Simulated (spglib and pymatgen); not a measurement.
**NaGdSe2 structure problem**

The cell below is in an arbitrary setting: basis, origin, orientation and order of atoms are not standard.

```xyz
4
Lattice="0.0000 4.8159 6.9123 0.0000 2.4080 -6.9123 -2.0854 1.2040 6.9123" Properties=species:S:1:pos:R:3 pbc="T T T"
Gd    -1.8211     4.9252     1.8180
Na    -1.8211     7.3332     5.2742
Se    -1.8211     4.9252     7.1157
Se    -1.8211     2.5173     3.4327
```

Task: Find the space group, the conventional cell and the occupied Wyckoff positions.

Result: Trigonal, point group -3m, Pearson symbol hR4; the primitive cell holds 4 atoms. Sites, in one of the equivalent choices of origin:

Space group R-3m, hexagonal axes (No. 166); a = b = 4.171 Å, c = 20.737 Å, α = β = 90.00°, γ = 120.00°

```tsv
atom	site	symmetry	x	y	z
Na	3b	-3m	0.0000	0.0000	0.5000
Gd	3a	-3m	0.0000	0.0000	0.0000
Se	6c	3m	0.0000	0.0000	0.2555
```

Coordinates from mp-999489 of the Materials Project (computed, not measured). Worked out with spglib and pymatgen to 0.01 Å.
